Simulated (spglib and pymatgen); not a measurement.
```cif
data_Co20La4P12
_chemical_formula_sum 'La4 Co20 P12'
_space_group_name_H-M_alt 'Cmcm'
_space_group_IT_number 63
_space_group_name_Hall '-C 2c 2'
_cell_length_a 3.62223
_cell_length_b 11.49121
_cell_length_c 11.31502
_cell_angle_alpha 90.000
_cell_angle_beta 90.000
_cell_angle_gamma 90.000
loop_
_atom_site_label
_atom_site_type_symbol
_atom_site_symmetry_multiplicity
_atom_site_Wyckoff_symbol
_atom_site_fract_x
_atom_site_fract_y
_atom_site_fract_z
_atom_site_occupancy
La1 La 4 c 0.00000 0.66429 0.25000 1
Co1 Co 8 f 0.00000 0.04968 0.64801 1
Co2 Co 8 f 0.00000 0.30339 0.06709 1
Co3 Co 4 b 0.00000 0.50000 0.00000 1
P1 P 4 c 0.00000 0.38293 0.25000 1
P2 P 8 f 0.00000 0.11838 0.03497 1
```

Task: How many optical modes are there at Γ, of which symmetry, and which show in IR and Raman spectra?

Result: Point group mmm, 18 atoms in the primitive cell, 54 modes. Γ = 8Ag + 5B1g + 3B2g + 8B3g + 4Au + 10B1u + 10B2u + 6B3u. Acoustic: B1u + B2u + B3u. IR active: 9B1u + 9B2u + 5B3u. Raman active: 8Ag + 5B1g + 3B2g + 8B3g. Silent: 4Au. (Labels as in phonopy's character tables, standard setting.)

The structure is the DFT-relaxed one (GGA, GGA+U or r2SCAN) of Materials Project entry mp-9552. Analysis: spglib and pymatgen, 0.01 Å.
